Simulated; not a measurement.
CH5BSi, SMILES `BC=[SiH2]` (charge 0, multiplicity 1).

Method: frozen-core CCSDTQ/6-31g // B3LYP-D3(BJ)/def2-TZVP.

Input for the program:
```yaml
crystal:
  periodic: [false, false, false]
  atoms:
    - { symbol: B, position_ang: [-1.357817, -0.316138, 0.152027] }
    - { symbol: C, position_ang: [0.030889, -0.583668, -0.382115] }
    - { symbol: Si, position_ang: [1.257814, 0.545887, 0.026978] }
    - { symbol: H, position_ang: [-2.276995, -1.038259, -0.095504] }
    - { symbol: H, position_ang: [-1.558186, 0.643058, 0.841413] }
    - { symbol: H, position_ang: [0.260293, -1.440728, -1.00623] }
    - { symbol: H, position_ang: [2.670186, 0.472243, -0.408475] }
    - { symbol: H, position_ang: [0.973815, 1.717604, 0.871903] }
basis:
  gaussian: { orbitals: "6-31g" }
correlation:
  method: ccsdtq
```

Output:

```
Functional definition: HF
955 factors; integrals over basis functions are off by at most 1.9e-7 eV
mean field evaluation 1: about -9637.2478 eV, gradient 2.5e1 eV
mean field evaluation 2: about -9637.2487 eV, gradient 2.5e1 eV
mean field evaluation 4: about -9639.4257 eV, gradient 2.5e0 eV
mean field evaluation 8: about -9639.4657 eV, gradient 1.5e-4 eV
mean field evaluation 16: about -9639.4254 eV, gradient 2.5e0 eV
mean field -9639.46559644 eV, -354.2438268047 hartree, gradient 1.1e-6 eV, S^2 0.000000; 0 other end points of the search recorded, 0 dependent functions left out; unrestricted orbitals would lower it
7 core orbitals not correlated
reference -9639.46559644 eV, -354.2438268047 hartree; 8, 8 occupied and 26, 26 virtual orbitals, 955 factors
second order -5.45058918 eV of doubles, -0.00000000 eV of singles
cycle   1  -6.00619239 eV  change   -5.6e-1 eV  update   9.0e-2
cycle   2  -6.46983507 eV  change   -4.6e-1 eV  update   4.2e-2
cycle   3  -6.61200155 eV  change   -1.4e-1 eV  update   2.0e-2
cycle   4  -6.61344139 eV  change   -1.4e-3 eV  update   7.1e-3
cycle   5  -6.62328726 eV  change   -9.8e-3 eV  update   3.4e-3
cycle   6  -6.62224341 eV  change    1.0e-3 eV  update   1.1e-3
cycle   7  -6.62132267 eV  change    9.2e-4 eV  update   5.9e-4
cycle   8  -6.62124847 eV  change    7.4e-5 eV  update   2.3e-4
cycle   9  -6.62131347 eV  change   -6.5e-5 eV  update   1.0e-4
cycle  10  -6.62130347 eV  change    1.0e-5 eV  update   4.1e-5
cycle  11  -6.62129552 eV  change    8.0e-6 eV  update   1.8e-5
cycle  12  -6.62129921 eV  change   -3.7e-6 eV  update   7.8e-6
cycle  13  -6.62129845 eV  change    7.6e-7 eV  update   3.0e-6
cycle  14  -6.62129969 eV  change   -1.2e-6 eV  update   1.5e-6
Total energy: -9646.08689613 eV, -354.4871550802 hartree
```
